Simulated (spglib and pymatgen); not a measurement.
## Ca3CuRhO6 structure problem

```
CELL_PARAMETERS angstrom
      4.55740    -4.67901     0.00000
      4.55740     4.67901     0.00000
     -0.04013     0.00000     6.46431
ATOMIC_POSITIONS crystal
  Ca 0.38565 0.23595 0.62394
  Ca 0.61435 0.76405 0.37606
  Ca 0.76405 0.61435 0.87606
  Ca 0.23595 0.38565 0.12394
  Ca 0.90166 0.09834 0.75000
  Ca 0.09834 0.90166 0.25000
  Cu 0.68983 0.31017 0.25000
  Cu 0.31017 0.68983 0.75000
  Rh 0.50000 0.00000 0.00000
  Rh 0.00000 0.50000 0.50000
  O  0.20863 0.08001 0.93442
  O  0.79137 0.91999 0.06558
  O  0.91999 0.79137 0.56558
  O  0.08001 0.20863 0.43442
  O  0.52719 0.89427 0.70548
  O  0.47281 0.10573 0.29452
  O  0.10573 0.47281 0.79452
  O  0.89427 0.52719 0.20548
  O  0.29254 0.60652 0.45750
  O  0.70746 0.39348 0.54250
  O  0.39348 0.70746 0.04250
  O  0.60652 0.29254 0.95750
```

Problem. Give the reciprocal lattice vectors (with 2π) and the volume of the Brillouin zone.

Solution. rows in 1/Å:
```
 0.6893  -0.6714   0.0043
 0.6893   0.6714   0.0043
 0.0000   0.0000   0.9720
```

Zone volume 0.8997 Å⁻³.

Problem. Reduce the Γ-centred 6×6×6 Monkhorst–Pack mesh by symmetry and time reversal: how many points are left?

Solution. 68 of 216.

Structure: Materials Project mp-558434, relaxed with DFT. (spglib and pymatgen; tolerance 0.01 Å.)
